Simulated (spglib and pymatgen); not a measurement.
## Cs4Fe2O5 structure problem

An unreduced description of a crystal follows.

```xyz
22
Lattice="5.2269 0.0000 7.3853 -3.7236 9.0854 0.0000 1.5034 -9.0854 7.3853" Properties=species:S:1:pos:R:3 pbc="T T T"
Cs     3.2456    -1.3304     7.6417
Cs    -0.8201     5.1502     4.9414
Cs     2.1355    -0.0221    11.3344
Cs     1.7934     2.5827     8.6341
Cs     0.9742    -6.5027     6.6494
Cs     3.5877    -3.9352    10.3420
Cs    -0.4780    -0.3422     7.6417
Cs     0.6321    -1.0102     3.9491
Fe     0.3013    -3.5323     8.7682
Fe    -0.1472     2.1799     2.8226
Fe     3.9696    -3.5323    13.9005
Fe     1.4114     2.1799     5.0755
O      1.9388     3.8665     5.7954
O     -0.6746     3.8665     2.1027
O      3.3030    -2.1432    12.9341
O      0.6529    -3.4080     6.8586
O      3.2663    -7.0298    10.5512
O     -0.4988     2.0556     4.7322
O      2.1147     5.6774     8.4249
O      2.0780     0.7907     6.0420
O     -0.8138     0.7907     1.8561
O      0.9679    -2.1432     9.7346
```

Task: Determine the space group and list the independent atoms.

Result: Monoclinic, point group 2/m, Pearson symbol mS44; the primitive cell holds 22 atoms. Sites, in one of the equivalent choices of origin:

Space group C2/c (No. 15); a = 7.4471 Å, b = 18.1708 Å, c = 7.7118 Å, α = γ = 90.00°, β = 106.73°

```json
[
 {"atom": "Cs", "site": "4e", "symmetry": "2", "x": "0.0000", "y": "0.5360", "z": "0.2500"},
 {"atom": "Cs", "site": "4e", "symmetry": "2", "x": "0.0000", "y": "0.0184", "z": "0.7500"},
 {"atom": "Cs", "site": "8f", "symmetry": "1", "x": "0.1549", "y": "0.3207", "z": "0.1156"},
 {"atom": "Fe", "site": "8f", "symmetry": "1", "x": "0.1501", "y": "0.1572", "z": "0.4025"},
 {"atom": "O", "site": "8f", "symmetry": "1", "x": "0.1202", "y": "0.1503", "z": "0.1440"},
 {"atom": "O", "site": "4d", "symmetry": "-1", "x": "0.2500", "y": "0.2500", "z": "0.5000"},
 {"atom": "O", "site": "8f", "symmetry": "1", "x": "0.2786", "y": "0.0807", "z": "0.5334"}
]
```

Structure: Materials Project mp-1191216, relaxed with DFT. (spglib and pymatgen; tolerance 0.01 Å.)
